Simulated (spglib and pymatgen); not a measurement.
Film: SrGaSn, P6₃/mmc (No. 194), a = b = 4.5655 Å, c = 18.9603 Å, α = β = 90.00°, γ = 120.00°.

Substrate: Si, Fd-3m, origin choice 1 (No. 227), a = b = c = 5.4437 Å, α = β = γ = 90.00°; face (001).

Task: Find a small coincidence cell for low-index faces of SrGaSn on Si (001), and its misfit.

Result: Several could match; the one computed here: lattice matching after Zur and McGill, cells up to 250 Å², about 3 % in length and 1 % in angle, strain as put on the film; geometry alone, chemistry at the interface ignored.

```json
[
 {"film face": "(001)", "film meshes": "5", "substrate meshes": "6", "area (Å²)": "88.9", "side 1 (Å)": "7.70", "side 2 (Å)": "12.17", "angle (°)": "71.6", "strain 1 (%)": "-2.6", "strain 2 (%)": "+0.8"},
 {"film face": "(100)", "film meshes": "none", "substrate meshes": "–", "area (Å²)": "–", "side 1 (Å)": "–", "side 2 (Å)": "–", "angle (°)": "–", "strain 1 (%)": "–", "strain 2 (%)": "–"},
 {"film face": "(110)", "film meshes": "1", "substrate meshes": "10", "area (Å²)": "148.2", "side 1 (Å)": "7.70", "side 2 (Å)": "19.25", "angle (°)": "90.0", "strain 1 (%)": "-2.6", "strain 2 (%)": "+1.5"},
 {"film face": "(101)", "film meshes": "none", "substrate meshes": "–", "area (Å²)": "–", "side 1 (Å)": "–", "side 2 (Å)": "–", "angle (°)": "–", "strain 1 (%)": "–", "strain 2 (%)": "–"}
]
```

Si: The structure is the DFT-relaxed one (GGA, GGA+U or r2SCAN) of Materials Project entry mp-149.

The structure is the DFT-relaxed one (GGA, GGA+U or r2SCAN) of Materials Project entry mp-8914. By spglib and pymatgen, symprec 0.01 Å.
